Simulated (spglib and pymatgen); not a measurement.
Yb2Ni12As7 in P-6

```cif
data_As7Ni12Yb2
_chemical_formula_sum 'Yb2 Ni12 As7'
_space_group_name_H-M_alt 'P-6'
_space_group_IT_number 174
_space_group_name_Hall 'P -6'
_cell_length_a 9.36055
_cell_length_b 9.36055
_cell_length_c 3.79663
_cell_angle_alpha 90.000
_cell_angle_beta 90.000
_cell_angle_gamma 120.000
loop_
_atom_site_label
_atom_site_type_symbol
_atom_site_symmetry_multiplicity
_atom_site_Wyckoff_symbol
_atom_site_fract_x
_atom_site_fract_y
_atom_site_fract_z
_atom_site_occupancy
Yb1 Yb 1 e 0.66667 0.33333 0.00000 1
Yb2 Yb 1 b 0.00000 0.00000 0.50000 1
Ni1 Ni 3 k 0.38297 0.29203 0.50000 1
Ni2 Ni 3 j 0.27847 0.05183 0.00000 1
Ni3 Ni 3 k 0.21637 0.45373 0.50000 1
Ni4 Ni 3 j 0.05237 0.53773 0.00000 1
As1 As 1 c 0.33333 0.66667 0.00000 1
As2 As 3 k 0.44287 0.07633 0.50000 1
As3 As 3 j 0.21357 0.26273 0.00000 1
```

Problem. State what symmetry allows for the dielectric, piezoelectric and elastic tensors.

Solution. 
| Item | Result |
|---|---|
| Point group | -6 |
| Centre of inversion | no |
| Chiral (Sohncke) group | no |
| Spontaneous polarisation | forbidden |
| Dielectric tensor | 2 independent; non-zero ε11, ε22, ε33 |
| Piezoelectric tensor | 2 independent; non-zero d11, d12, d16, d21, d22, d26 |
| Elastic tensor | 5 independent; non-zero C11, C12, C13, C22, C23, C33, C44, C55, C66 |

(Cartesian frame: a along x, b in the xy plane; Voigt indices.)

Coordinates from mp-865923 of the Materials Project (computed, not measured). Analysis: spglib and pymatgen, 0.01 Å.
